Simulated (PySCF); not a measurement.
Gas-phase reaction: ZnH₂ + 2 Cl → ZnCl₂ + 2 H

Computed with PySCF and rigid-rotor harmonic-oscillator thermochemistry at 1 bar. † marks an energy on the PBE0/def2-TZVP geometry and frequencies. CCSD(T) freezes the core. Open shells (unrestricted): Cl (multiplicity 2, electronic degeneracy 6), H (multiplicity 2); the rest are closed-shell singlets. Spin-orbit splitting is ignored; it lowers the true energy and changes the entropy of Cl. Zn: all electrons, no relativistic terms. ZnH₂: computed as isolated molecules; such fragments, hydroxides, amides, oligomers or adducts are transient or little studied in the gas. CCSD(T) isn't extrapolated to the basis-set limit; its ΔH°(298 K) is -187.9 kJ in def2-SVP and -202.3 kJ in def2-TZVPP. The harmonic model lacks anharmonicity and excited electronic states, which grow with temperature; levels with a mode under 35 cm⁻¹ are left out. Soft modes under 120 cm⁻¹ make the harmonic entropy rough for ZnCl₂.

ΔH° and ΔS° at 298 K: CCSD(T)/def2-SVP† -188 kJ, -31 J/K; CCSD(T)/def2-TZVPP† -202 kJ, -31 J/K; HF/def2-TZVP† -201 kJ, -31 J/K.

Question: With the heat capacities included, give log10 K (1 bar) at 500, 600, 800, 1000, 2000 K from CCSD(T)/def2-SVP†, CCSD(T)/def2-TZVPP†, HF/def2-TZVP†.

Answer: 
```csv
T (K),CCSD(T)/def2-SVP†,CCSD(T)/def2-TZVPP†,HF/def2-TZVP†
500,18.1,19.6,19.5
600,14.9,16.2,16.0
800,11.0,11.9,11.8
1000,8.6,9.4,9.3
2000,4.0,4.4,4.4
```
